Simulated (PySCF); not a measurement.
Gas-phase reaction: H3SiSiCl3 + SiHCl3 ⇌ 2 H2 + 3 SiCl2

Method: PySCF energies plus ideal-gas RRHO corrections (1 bar). † marks an energy on the PBE0/def2-TZVP geometry and frequencies; other levels use their own. MP2 and CCSD(T) freeze the core. 6-31G* has spherical d functions here. All species are closed-shell singlets. B3LYP is the form with VWN-RPA correlation. H3SiSiCl3: computed as isolated molecules; such fragments, hydroxides, amides, oligomers or adducts are transient or little studied in the gas. MP2 isn't extrapolated to the basis-set limit. CCSD(T) isn't extrapolated to the basis-set limit.

| level | ΔH°(298 K), kJ |
|---|---|
| B3LYP/6-31G* | 380 |
| B3LYP/def2-TZVP† | … |
| CCSD(T)/def2-SVP† | 437 |
| HF/6-31G* | 456 |
| MP2/def2-SVP† | 481 |
| MP2/def2-TZVPP† | 477 |
| PBE/def2-SVP | 416 |
| PBE/def2-TZVP† | 401 |
| PBE0/def2-QZVP† | … |
| PBE0/def2-TZVP | … |
| ωB97X-V/def2-TZVP† | … |

Q: What belongs in the gaps?

A: 
- B3LYP/def2-TZVP†, ΔH°(298 K), kJ: 385
- PBE0/def2-QZVP†, ΔH°(298 K), kJ: 457
- PBE0/def2-TZVP, ΔH°(298 K), kJ: 459
- ωB97X-V/def2-TZVP†, ΔH°(298 K), kJ: 491
